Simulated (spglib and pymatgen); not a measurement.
**Nd₄PdO₇: one structure**

```cif
data_Nd8O14Pd2
_chemical_formula_sum 'Nd8 Pd2 O14'
_space_group_name_H-M_alt 'P-1'
_space_group_IT_number 2
_space_group_name_Hall '-P 1'
_cell_length_a 6.94080
_cell_length_b 7.23531
_cell_length_c 7.96764
_cell_angle_alpha 70.044
_cell_angle_beta 71.988
_cell_angle_gamma 83.480
loop_
_space_group_symop_operation_xyz
  'x, y, z'
  '-x, -y, -z'
loop_
_atom_site_label
_atom_site_type_symbol
_atom_site_symmetry_multiplicity
_atom_site_Wyckoff_symbol
_atom_site_fract_x
_atom_site_fract_y
_atom_site_fract_z
_atom_site_occupancy
Nd1 Nd 2 i 0.33140 0.16480 0.62300 1
Nd2 Nd 2 i 0.35470 0.14350 0.14320 1
Nd3 Nd 2 i 0.20960 0.60380 0.27260 1
Nd4 Nd 2 i 0.77810 0.39040 0.21180 1
Pd1 Pd 1 b 0.00000 0.00000 0.50000 1
Pd2 Pd 1 a 0.00000 0.00000 0.00000 1
O1 O 2 i 0.04960 0.93640 0.25670 1
O2 O 2 i 0.70700 0.08550 0.50950 1
O3 O 2 i 0.73320 0.13930 0.07960 1
O4 O 2 i 0.43050 0.32850 0.30260 1
O5 O 2 i 0.53160 0.75490 0.17760 1
O6 O 2 i 0.14540 0.41640 0.10230 1
O7 O 2 i 0.15500 0.45660 0.59850 1
```

Problem. List the strongest reflections for Cu Kα radiation (λ = 1.54184 Å).

Solution. Simulated powder pattern, Cu Kα, λ = 1.54184 Å (kinematic, ideal powder, no thermal factors, no anomalous dispersion; the 30 strongest lines at most, above 1 %, up to 2θ = 90°):

```tsv
2θ (°)	I/Imax (%)	hkl
24.84	11	(002)
27.02	17	(200)
29.44	8.2	(120)
29.47	79	(122)
29.66	85	(1 -2 0)
29.99	55	(210)
31.07	100	(202)+(-1 1 2)
31.67	7.4	(-1 0 2)
31.77	59	(0 -1 2)
42.03	18	(130)
42.07	7.9	(1 -2 2)
43.34	31	(3 -1 0)
44.56	13	(322)
45.67	32	(114)
46.86	16	(2 1 -2)+(233)
51.49	16	(042)
51.90	6.8	(332)
53.07	17	(-2 3 2)
53.48	7.5	(412)
53.97	16	(034)
54.17	12	(324)+(-2 2 3)
54.43	10	(1 -3 2)
54.52	15	(3 -2 2)
56.82	11	(2 -1 4)
57.02	6.2	(-1 0 4)
61.15	6.0	(244)
61.59	9.3	(2 -4 0)
64.78	8.2	(404)
64.78	6.5	(-2 2 4)
75.28	7.1	(316)+(026)
```

The structure is the DFT-relaxed one (GGA, GGA+U or r2SCAN) of Materials Project entry mp-29791. By spglib and pymatgen, symprec 0.01 Å.
